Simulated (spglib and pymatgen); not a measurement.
Total pair distribution g(r) of the ideal crystal, all pairs weighted alike, broadened by a Gaussian of σ = 0.08 Å:

(r (Å), g(r)): (2.2, 0.00); (2.3, 0.09); (2.4, 1.24); (2.5, 3.60); (2.6, 2.19); (2.7, 0.28); (2.8, 0.01); (2.9, 0.00); (3.0, 0.06); (3.1, 0.59); (3.2, 1.43); (3.3, 1.30); (3.4, 1.92); (3.5, 3.45); (3.6, 3.40); (3.7, 1.07); (3.8, 0.55); (3.9, 0.39); (4.0, 0.43); (4.1, 0.97); (4.2, 0.91); (4.3, 1.06); (4.4, 1.01); (4.5, 0.79); (4.6, 0.34); (4.7, 0.05); (4.8, 0.13); (4.9, 0.65); (5.0, 1.21); (5.1, 0.80); (5.2, 0.82); (5.3, 1.70); (5.4, 1.24); (5.5, 0.48); (5.6, 0.45); (5.7, 1.02); (5.8, 2.40); (5.9, 2.45); (6.0, 1.26)

Task: Which structure gives this pair distribution?
(A) BaHfS3, Pnma (No. 62), a = 7.0447 Å, b = 9.9760 Å, c = 7.0192 Å, α = β = γ = 90.00°
(B) BaSO4, P2₁2₁2₁ (No. 19), a = 6.2851 Å, b = 7.0758 Å, c = 8.0069 Å, α = β = γ = 90.00°
(C) Ba(CuS)2, Pnma (No. 62), a = 9.2448 Å, b = 4.0398 Å, c = 10.3893 Å, α = β = γ = 90.00°

Result: A, BaHfS3, Pnma (No. 62), a = 7.0447 Å, b = 9.9760 Å, c = 7.0192 Å, α = β = γ = 90.00°

Other candidates: BaSO4, DFT-relaxed, Materials Project mp-1190568; Ba(CuS)2, DFT-relaxed, Materials Project mp-5970.

Coordinates from mp-1105549 of the Materials Project (computed, not measured). By spglib and pymatgen, symprec 0.01 Å.
